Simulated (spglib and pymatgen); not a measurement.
This cell was written in a non-standard basis with a shifted origin.

```yaml
crystal:
  lattice:
    - [2.65079, -0.00356, 2.95358]
    - [0.17610, -5.66689, -5.49751]
    - [3.62699, -3.75429, -5.92600]
  atoms:
    - { symbol: Nd, position: [0.06417, 0.98386, 0.40155] }
    - { symbol: Nd, position: [0.95913, 0.21215, 0.73488] }
    - { symbol: O, position: [0.30739, 0.56041, 0.73488] }
    - { symbol: O, position: [0.71591, 0.63560, 0.40155] }
    - { symbol: S, position: [0.01165, 0.59801, 0.06821] }
```

**Question.** Reduce this cell to its standard setting and name the space group.

**Answer.** Trigonal, point group -3m, Pearson symbol hP5; the primitive cell holds 5 atoms. Sites, in one of the equivalent choices of origin:

Space group P-3m1 (No. 164); a = b = 3.9687 Å, c = 6.8277 Å, α = β = 90.00°, γ = 120.00°

```tsv
atom	site	symmetry	x	y	z
Nd	2d	3m.	0.3333	0.6667	0.2808
S	1a	-3m.	0.0000	0.0000	0.0000
O	2d	3m.	0.6667	0.3333	0.3709
```

Coordinates from mp-3211 of the Materials Project (computed, not measured). Analysis: spglib and pymatgen, 0.01 Å.
